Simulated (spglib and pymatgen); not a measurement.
Space group Pnma (No. 62); a = 6.0956 Å, b = 8.2036 Å, c = 5.6783 Å, α = β = γ = 90.00°

```json
[
 {"atom": "In", "site": "4b", "symmetry": "-1", "x": "0.0000", "y": "0.0000", "z": "0.5000"},
 {"atom": "Bi", "site": "4c", "symmetry": ".m.", "x": "0.4548", "y": "0.2500", "z": "0.4879"},
 {"atom": "O", "site": "4c", "symmetry": ".m.", "x": "0.0495", "y": "0.2500", "z": "0.6332"},
 {"atom": "O", "site": "8d", "symmetry": "1", "x": "0.1840", "y": "0.0584", "z": "0.1721"}
]
```

Q: What layers does a cut along (100) meet, and what is the surface unit cell?

A: Surface mesh 5.678 Å × 8.204 Å, angle 90.0°, area 46.58 Å². The stacking repeats (up to a lateral shift) every 6.096 Å. Layers (atoms within 0.1 Å grouped), per mesh:

```csv
layer,height (Å),atoms,formal charge,gap to next (Å)
1,0.00,O2,-4,0.80
2,0.80,O2,-4,0.83
3,1.64,O Bi,+1,0.29
4,1.93,In2,+6,0.29
5,2.22,Bi O,+1,0.83
6,3.05,O2,-4,0.80
7,3.85,O2,-4,0.83
8,4.69,O Bi,+1,0.29
9,4.97,In2,+6,0.29
10,5.26,Bi O,+1,0.83
```

With formal charges In +3, Bi +3, O -2: the layers are charged, but a repeat unit that starts at layer 2 has no dipole, Tasker type II (non-polar for that cut).

Structure: Materials Project mp-561102, relaxed with DFT. Worked out with spglib and pymatgen to 0.01 Å.
